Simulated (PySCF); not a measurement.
C4H4BrF.

```xyz
10

C     -1.5453    -1.2375     0.8840
C     -0.3694    -0.4581     0.3918
Br    -0.8475     1.2226    -0.4345
C      0.8947    -0.7889     0.4595
C      2.1649    -1.0970     0.5773
F      2.8394    -1.7987    -0.3463
H     -1.2123    -2.1788     1.3436
H     -2.1117    -0.6502     1.6241
H     -2.2297    -1.4629     0.0507
H      2.7939    -0.8210     1.4323
```

Coordinates come from a r2SCAN-D4/def2-SVP optimisation. The structure was generated by enumeration, and PubChem lists no compound with its InChIKey, so it may never have been made.

All values below come from PBE/pcSseg-1 (PySCF). Non-relativistic, no solvent.

Task: Give the absolute GIAO shielding of each atom: isotropic value and principal components (ppm). (An estimate is asked for; the answer gives what the named calculation found.)

Result: 
```
atom  σ(iso)     σ11     σ22     σ33    span
----  ------  ------  ------  ------  ------
C1     148.1   128.5   136.3   179.3    50.8
C2      54.2   -13.2    62.3   113.4   126.6
Br3   1718.7  1187.8  1244.7  2723.6  1535.9
C4     -20.3   -41.9   -18.7    -0.4    41.5
C5      42.4   -15.3    56.8    85.8   101.1
F6     287.0   209.4   264.4   387.1   177.6
H7      29.0    24.8    27.0    35.2    10.4
H8      28.8    25.0    27.7    33.7     8.8
H9      28.7    25.0    27.6    33.6     8.6
H10     23.8    21.0    23.7    26.7     5.7
```
